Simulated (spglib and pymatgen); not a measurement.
Rb₂SbBr₆ structure problem

Rb₂SbBr₆: cubic, a = 10.7588 Å, b = 10.7588 Å, c = 10.7588 Å, α = 90.00°, β = 90.00°, γ = 90.00°.

Problem. Compute d for (122) and (111) and their interplanar angle.

Solution. d(122) = 3.586 Å, d(111) = 6.212 Å, angle between normals 15.8°; both lie in the zone [0 1 -1].

Problem. Give the spacings of the planes (-1 0 2) and (-1 2 0) and the angle between them.

Solution. d(-1 0 2) = 4.811 Å, d(-1 2 0) = 4.811 Å, angle between normals 78.5°; both lie in the zone [-2 -1 -1].

Problem. Compute d for (-1 2 -1) and (1 3 -1) and their interplanar angle.

Solution. d(-1 2 -1) = 4.392 Å, d(1 3 -1) = 3.244 Å, angle between normals 42.4°; both lie in the zone [1 -2 -5].

Structure: Materials Project mp-866668, relaxed with DFT. Analysis: spglib and pymatgen, 0.01 Å.
